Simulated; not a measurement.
Input file for Mg(SeH)(OSiH3) (H₄MgOSeSi), SMILES [SeH][Mg][O][SiH3], B3LYP-D3(BJ)/def2-SVP.

Input for the program:
```yaml
crystal:
  periodic: [false, false, false]
  atoms:
    - {symbol: Mg, position_ang: [0.13637183, -0.35887602, 0.37375576]}
    - {symbol: Se, position_ang: [-1.35359686, 1.38331660, 0.90703108]}
    - {symbol: H, position_ang: [-1.54749336, 0.98024031, 2.27976652]}
    - {symbol: O, position_ang: [1.17048691, -1.21581071, -0.73951052]}
    - {symbol: Si, position_ang: [2.10405030, -1.96094206, -1.81057358]}
    - {symbol: H, position_ang: [1.23594333, -2.72746504, -2.72212029]}
    - {symbol: H, position_ang: [3.00680261, -2.85817470, -1.06834543]}
    - {symbol: H, position_ang: [2.86997928, -0.94117820, -2.54931222]}
basis:
  gaussian:
    orbitals: def2-SVP
hamiltonian:
  xc: b3lyp
  dispersion: d3bj
relax: {f_tol: 0.002, max_steps: 200}
```

Log of the run:

```
WARN dft: RAYON_NUM_THREADS=1 ignored (pool sized by the plan → 1); use --threads N
Functional definition: B3LYP
integrals: 0.05 GiB planned
1009 factors; integrals over basis functions are off by at most 3.4e-4 eV
mean field: 0.47 GiB planned
mean field evaluation 1: about -80768.1620 eV, gradient 6.1e1 eV
mean field evaluation 2: about -80721.0459 eV, gradient 1.5e2 eV
mean field evaluation 4: about -80775.0354 eV, gradient 9.2e0 eV
mean field evaluation 8: about -80775.2871 eV, gradient 8.9e-2 eV
mean field -80775.28714425 eV, -2968.4370510950 hartree, gradient 2.5e-5 eV, S^2 0.000000; 0 other end points of the search recorded, 0 dependent functions left out
the calculation of the forces begins
reference -80775.28742950 eV, -2968.4370615779 hartree; 36, 36 occupied and 66, 66 virtual orbitals, 1009 factors
relax step   1: F+E_penalty+E_count = -80775.59265201 eV  Δ(F+E_penalty+E_count) = +0.000e0 eV  max|allowed force component| = 7.260e-1 eV/Å  Δτ_max = 0.0000 Å  (25 SCF iters, accepted)
these checks for a lower state are left out or cut short: starts, cluster_reference, orbital_swaps, neighbouring_geometries, increment
integrals: 0.05 GiB planned
1009 factors; integrals over basis functions are off by at most 3.8e-4 eV
mean field: 0.47 GiB planned
mean field evaluation 16: about -80775.4026 eV, gradient 1.0e1 eV
mean field -80775.48536514 eV, -2968.4443355785 hartree, gradient 1.4e-5 eV, S^2 0.000000; 0 other end points of the search recorded, 0 dependent functions left out
the calculation of the forces begins
reference -80775.48565255 eV, -2968.4443461405 hartree; 36, 36 occupied and 66, 66 virtual orbitals, 1009 factors
relax step   2: F+E_penalty+E_count = -80775.78298167 eV  Δ(F+E_penalty+E_count) = -1.903e-1 eV  max|allowed force component| = 4.503e-1 eV/Å  Δτ_max = 0.1745 Å  (28 SCF iters, accepted)
these checks for a lower state are left out or cut short: starts, cluster_reference, orbital_swaps, neighbouring_geometries, increment
integrals: 0.05 GiB planned
1009 factors; integrals over basis functions are off by at most 3.8e-4 eV
mean field: 0.47 GiB planned
mean field -80775.54867500 eV, -2968.4466621730 hartree, gradient 9.5e-6 eV, S^2 0.000000; 0 other end points of the search recorded, 0 dependent functions left out
the calculation of the forces begins
reference -80775.54896288 eV, -2968.4466727524 hartree; 36, 36 occupied and 66, 66 virtual orbitals, 1009 factors
relax step   3: F+E_penalty+E_count = -80775.84388890 eV  Δ(F+E_penalty+E_count) = -6.091e-2 eV  max|allowed force component| = 1.460e-1 eV/Å  Δτ_max = 0.2000 Å  (30 SCF iters, accepted)
these checks for a lower state are left out or cut short: starts, cluster_reference, orbital_swaps, neighbouring_geometries, increment
integrals: 0.05 GiB planned
1009 factors; integrals over basis functions are off by at most 3.8e-4 eV
mean field: 0.47 GiB planned
mean field evaluation 32: about -80775.5603 eV, gradient 2.2e-1 eV
mean field -80775.56071564 eV, -2968.4471046582 hartree, gradient 1.2e-5 eV, S^2 0.000000; 0 other end points of the search recorded, 0 dependent functions left out
the calculation of the forces begins
reference -80775.56100323 eV, -2968.4471152268 hartree; 36, 36 occupied and 66, 66 virtual orbitals, 1009 factors
relax step   4: F+E_penalty+E_count = -80775.85628863 eV  Δ(F+E_penalty+E_count) = -1.240e-2 eV  max|allowed force component| = 3.449e-1 eV/Å  Δτ_max = 0.1681 Å  (29 SCF iters, accepted)
these checks for a lower state are left out or cut short: starts, cluster_reference, orbital_swaps, neighbouring_geometries, increment
integrals: 0.05 GiB planned
1009 factors; integrals over basis functions are off by at most 3.8e-4 eV
mean field: 0.47 GiB planned
mean field -80775.56729538 eV, -2968.4473464591 hartree, gradient 1.6e-5 eV, S^2 0.000000; 0 other end points of the search recorded, 0 dependent functions left out
the calculation of the forces begins
reference -80775.56758277 eV, -2968.4473570205 hartree; 36, 36 occupied and 66, 66 virtual orbitals, 1009 factors
relax step   5: F+E_penalty+E_count = -80775.86295148 eV  Δ(F+E_penalty+E_count) = -6.663e-3 eV  max|allowed force component| = 5.716e-2 eV/Å  Δτ_max = 0.1449 Å  (28 SCF iters, accepted)
these checks for a lower state are left out or cut short: starts, cluster_reference, orbital_swaps, neighbouring_geometries, increment
integrals: 0.05 GiB planned
1009 factors; integrals over basis functions are off by at most 3.8e-4 eV
mean field: 0.47 GiB planned
mean field -80775.56815619 eV, -2968.4473780935 hartree, gradient 1.8e-5 eV, S^2 0.000000; 0 other end points of the search recorded, 0 dependent functions left out
the calculation of the forces begins
reference -80775.56844346 eV, -2968.4473886504 hartree; 36, 36 occupied and 66, 66 virtual orbitals, 1009 factors
relax step   6: F+E_penalty+E_count = -80775.86379716 eV  Δ(F+E_penalty+E_count) = -8.457e-4 eV  max|allowed force component| = 4.840e-3 eV/Å  Δτ_max = 0.0255 Å  (30 SCF iters, accepted)
these checks for a lower state are left out or cut short: starts, cluster_reference, orbital_swaps, neighbouring_geometries, increment
integrals: 0.05 GiB planned
1009 factors; integrals over basis functions are off by at most 3.8e-4 eV
mean field: 0.47 GiB planned
mean field -80775.56818405 eV, -2968.4473791174 hartree, gradient 1.3e-5 eV, S^2 0.000000; 0 other end points of the search recorded, 0 dependent functions left out
the calculation of the forces begins
reference -80775.56847132 eV, -2968.4473896741 hartree; 36, 36 occupied and 66, 66 virtual orbitals, 1009 factors
relax step   7: F+E_penalty+E_count = -80775.86380712 eV  Δ(F+E_penalty+E_count) = -9.963e-6 eV  max|allowed force component| = 2.892e-3 eV/Å  Δτ_max = 0.0034 Å  (23 SCF iters, accepted)
these checks for a lower state are left out or cut short: starts, cluster_reference, orbital_swaps, neighbouring_geometries, increment
integrals: 0.05 GiB planned
1009 factors; integrals over basis functions are off by at most 3.8e-4 eV
mean field: 0.47 GiB planned
mean field -80775.56816432 eV, -2968.4473783921 hartree, gradient 3.0e-5 eV, S^2 0.000000; 0 other end points of the search recorded, 0 dependent functions left out
the calculation of the forces begins
reference -80775.56845156 eV, -2968.4473889482 hartree; 36, 36 occupied and 66, 66 virtual orbitals, 1009 factors
relax step   8: F+E_penalty+E_count = -80775.86380929 eV  Δ(F+E_penalty+E_count) = -2.164e-6 eV  max|allowed force component| = 9.532e-4 eV/Å  Δτ_max = 0.0016 Å  (20 SCF iters, accepted)
these checks for a lower state are left out or cut short: starts, cluster_reference, orbital_swaps, neighbouring_geometries, increment
integrals: 0.05 GiB planned
1009 factors; integrals over basis functions are off by at most 3.8e-4 eV
mean field: 0.47 GiB planned
mean field evaluation 64: about -80775.5682 eV, gradient 5.4e-5 eV
mean field -80775.56817754 eV, -2968.4473788779 hartree, gradient 5.4e-5 eV, S^2 0.000000; 0 other end points of the search recorded, 0 dependent functions left out
the calculation of the forces begins
reference -80775.56846478 eV, -2968.4473894339 hartree; 36, 36 occupied and 66, 66 virtual orbitals, 1009 factors
relax step   9: F+E_penalty+E_count = -80775.86380904 eV  Δ(F+E_penalty+E_count) = +2.454e-7 eV  max|allowed force component| = 1.857e-3 eV/Å  Δτ_max = 0.0022 Å  (20 SCF iters, accepted)
integrals: 0.05 GiB planned
1009 factors; integrals over basis functions are off by at most 3.8e-4 eV
mean field: 0.47 GiB planned
mean field -80775.56817754 eV, -2968.4473788779 hartree, gradient 5.4e-5 eV, S^2 0.000000; 1 other end points of the search recorded, 0 dependent functions left out
the calculation of the forces begins
reference -80775.56846478 eV, -2968.4473894339 hartree; 36, 36 occupied and 66, 66 virtual orbitals, 1009 factors
Total energy: -80775.86409628 eV, -2968.4582536912 hartree
Atom 0 at    -0.026927     0.049339    -0.017871 Å, force     0.001372    -0.001625    -0.000248 eV/Å
Atom 1 at    -1.537092     1.495074     1.209071 Å, force    -0.000579     0.000181     0.001170 eV/Å
Atom 2 at    -1.357762     0.652978     2.412101 Å, force     0.000448     0.000297    -0.001760 eV/Å
Atom 3 at     1.090340    -1.011213    -0.942844 Å, force    -0.001857     0.001511     0.001541 eV/Å
Atom 4 at     2.110655    -1.980973    -1.788165 Å, force     0.001027    -0.000383    -0.001176 eV/Å
Atom 5 at     1.357599    -2.887000    -2.712034 Å, force     0.000131     0.000165     0.000164 eV/Å
Atom 6 at     2.923964    -2.841592    -0.871864 Å, force    -0.000208     0.000238    -0.000033 eV/Å
Atom 7 at     3.061766    -1.175503    -2.617701 Å, force    -0.000334    -0.000384     0.000342 eV/Å
Dipole moment:    -0.071480     0.025066     0.144787 e Å
```

The run converged.
